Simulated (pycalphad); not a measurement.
CALPHAD calculation (pycalphad, COST 507 light-alloy database (1999)), 1 atm. No gas phase is included, though pure Mg would boil below 1650 K. These are 1990s assessments: newer ones move some temperatures and phases. The system is extrapolated from its subsystems; higher-order compounds may be missing. Diffusion is slow at the low end, where real alloys seldom reach equilibrium.

Problem. How does the equilibrium phase assembly of Al-2.434Mg-0.8926Fe-6.906Cu (wt.%) change on cooling from 1650 K to 350 K?

Solution. 
```
T (K)                            phases above                            phases below
-----  --------------------------------------  --------------------------------------
931.0                                  LIQUID                        AL13FE4 + LIQUID
898.9                        AL13FE4 + LIQUID               AL13FE4 + FCC_A1 + LIQUID
783.3               AL13FE4 + FCC_A1 + LIQUID  AL13FE4 + ALCU_THETA + FCC_A1 + LIQUID
779.3  AL13FE4 + ALCU_THETA + FCC_A1 + LIQUID           AL13FE4 + ALCU_THETA + FCC_A1
765.7           AL13FE4 + ALCU_THETA + FCC_A1  AL13FE4 + ALCU_THETA + FCC_A1 + SPHASE
```
Changes were sought between steps of 50 K, so a narrower field can be missed.

Database names, with the compositions (at.%) that they take in these runs: AL13FE4: Al 76 Fe 24; ALCU_THETA: Al 67 Cu 32; SPHASE: Al 50 Mg 25 Cu 25. FCC_A1 is fcc.
